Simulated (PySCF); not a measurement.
Gas-phase reaction: 2 MoF6 + 2 FO → 2 MoOF4 + 3 F2

Method: PySCF energies plus ideal-gas RRHO corrections (1 bar). † marks an energy on the PBE0/def2-TZVP geometry and frequencies. MP2 and CCSD(T) freeze the core. Open shells (unrestricted): FO (multiplicity 2); the rest are closed-shell singlets. Spin-orbit splitting is ignored; it lowers the true energy and changes the entropy of FO. Mo: scalar-relativistic def2 core potential, no spin-orbit coupling. MP2 isn't extrapolated to the basis-set limit. CCSD(T) isn't extrapolated to the basis-set limit. Warning, large T1 diagnostic: MoF6, MoOF4 (CCSD(T)/def2-SVP†).

CCSD(T)/def2-SVP† gives ΔH°(298 K) = 264 kJ.

### Question
What do MP2/def2-TZVPP†, LDA/def2-TZVP†, PBE0/def2-SVP† give?

### Answer
MP2/def2-TZVPP†: 184 kJ; LDA/def2-TZVP†: 409 kJ; PBE0/def2-SVP†: 403 kJ. For scale, ΔH°(298 K) is 264 kJ at this level, 348 kJ at ωB97M-V/def2-TZVP†, and runs from 180 to 499 kJ over the 17 levels computed.
